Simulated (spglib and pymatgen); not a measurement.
# SrHg11 in Pm-3m

Space group Pm-3m (No. 221); a = b = c = 10.1427 Å, α = β = γ = 90.00°

```
atom  site  symmetry       x       y       z
----  ----  --------  ------  ------  ------
Sr      3d    4/mm.m  0.0000  0.0000  0.5000
Hg      1b      m-3m  0.5000  0.5000  0.5000
Hg      8g       .3m  0.1527  0.1527  0.1527
Hg     12i      m.m2  0.0000  0.3416  0.3416
Hg     12j      m.m2  0.2623  0.2623  0.5000
```

**Question.** Generate every atomic position in the conventional cell.

**Answer.** 36 atoms, in fractional coordinates:

```json
[
 {"atom": "Sr", "x": "0.0000", "y": "0.0000", "z": "0.5000"},
 {"atom": "Sr", "x": "0.0000", "y": "0.5000", "z": "0.0000"},
 {"atom": "Sr", "x": "0.5000", "y": "0.0000", "z": "0.0000"},
 {"atom": "Hg", "x": "0.5000", "y": "0.5000", "z": "0.5000"},
 {"atom": "Hg", "x": "0.1527", "y": "0.1527", "z": "0.1527"},
 {"atom": "Hg", "x": "0.1527", "y": "0.1527", "z": "0.8473"},
 {"atom": "Hg", "x": "0.1527", "y": "0.8473", "z": "0.1527"},
 {"atom": "Hg", "x": "0.1527", "y": "0.8473", "z": "0.8473"},
 {"atom": "Hg", "x": "0.8473", "y": "0.1527", "z": "0.1527"},
 {"atom": "Hg", "x": "0.8473", "y": "0.1527", "z": "0.8473"},
 {"atom": "Hg", "x": "0.8473", "y": "0.8473", "z": "0.1527"},
 {"atom": "Hg", "x": "0.8473", "y": "0.8473", "z": "0.8473"},
 {"atom": "Hg", "x": "0.0000", "y": "0.3416", "z": "0.3416"},
 {"atom": "Hg", "x": "0.0000", "y": "0.3416", "z": "0.6584"},
 {"atom": "Hg", "x": "0.0000", "y": "0.6584", "z": "0.3416"},
 {"atom": "Hg", "x": "0.0000", "y": "0.6584", "z": "0.6584"},
 {"atom": "Hg", "x": "0.3416", "y": "0.0000", "z": "0.3416"},
 {"atom": "Hg", "x": "0.3416", "y": "0.0000", "z": "0.6584"},
 {"atom": "Hg", "x": "0.3416", "y": "0.3416", "z": "0.0000"},
 {"atom": "Hg", "x": "0.3416", "y": "0.6584", "z": "0.0000"},
 {"atom": "Hg", "x": "0.6584", "y": "0.0000", "z": "0.3416"},
 {"atom": "Hg", "x": "0.6584", "y": "0.0000", "z": "0.6584"},
 {"atom": "Hg", "x": "0.6584", "y": "0.3416", "z": "0.0000"},
 {"atom": "Hg", "x": "0.6584", "y": "0.6584", "z": "0.0000"},
 {"atom": "Hg", "x": "0.2623", "y": "0.2623", "z": "0.5000"},
 {"atom": "Hg", "x": "0.2623", "y": "0.5000", "z": "0.2623"},
 {"atom": "Hg", "x": "0.2623", "y": "0.5000", "z": "0.7377"},
 {"atom": "Hg", "x": "0.2623", "y": "0.7377", "z": "0.5000"},
 {"atom": "Hg", "x": "0.5000", "y": "0.2623", "z": "0.2623"},
 {"atom": "Hg", "x": "0.5000", "y": "0.2623", "z": "0.7377"},
 {"atom": "Hg", "x": "0.5000", "y": "0.7377", "z": "0.2623"},
 {"atom": "Hg", "x": "0.5000", "y": "0.7377", "z": "0.7377"},
 {"atom": "Hg", "x": "0.7377", "y": "0.2623", "z": "0.5000"},
 {"atom": "Hg", "x": "0.7377", "y": "0.5000", "z": "0.2623"},
 {"atom": "Hg", "x": "0.7377", "y": "0.5000", "z": "0.7377"},
 {"atom": "Hg", "x": "0.7377", "y": "0.7377", "z": "0.5000"}
]
```

The structure is the DFT-relaxed one (GGA, GGA+U or r2SCAN) of Materials Project entry mp-1197367. (spglib and pymatgen; tolerance 0.01 Å.)
